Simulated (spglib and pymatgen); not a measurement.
Space group I4/mmm (No. 139); a = 4.0103 Å, b = 4.0103 Å, c = 26.7223 Å, α = 90.00°, β = 90.00°, γ = 90.00°

```
atom  site  symmetry       x       y       z
----  ----  --------  ------  ------  ------
Sr      4e       4mm  0.0000  0.0000  0.1410
Sr      2a     4/mmm  0.0000  0.0000  0.0000
Fe      4e       4mm  0.0000  0.0000  0.4281
Br      4e       4mm  0.0000  0.0000  0.3057
O       8g      2mm.  0.0000  0.5000  0.0818
O       2b     4/mmm  0.0000  0.0000  0.5000
```

Task: Do the factor-group analysis of the Γ-point phonons.

Result: Point group 4/mmm, 12 atoms in the primitive cell, 36 modes. Γ = 4A1g + B1g + 5Eg + 6A2u + B2u + 7Eu. Acoustic: A2u + Eu. IR active: 5A2u + 6Eu. Raman active: 4A1g + B1g + 5Eg. Silent: B2u. (Labels as in phonopy's character tables, standard setting.)

Task: Which tensor components does the point group allow?

Result: 
```
Item                                                                                   Result
------------------------  -------------------------------------------------------------------
Point group                                                                             4/mmm
Centre of inversion                                                                       yes
Chiral (Sohncke) group                                                                     no
Spontaneous polarisation                                                            forbidden
Dielectric tensor                                       2 independent; non-zero ε11, ε22, ε33
Piezoelectric tensor                                                                 all zero
Elastic tensor            6 independent; non-zero C11, C12, C13, C22, C23, C33, C44, C55, C66
```

(Cartesian frame: a along x, b in the xy plane; Voigt indices.)

Coordinates from mp-23105 of the Materials Project (computed, not measured). By spglib and pymatgen, symprec 0.01 Å.
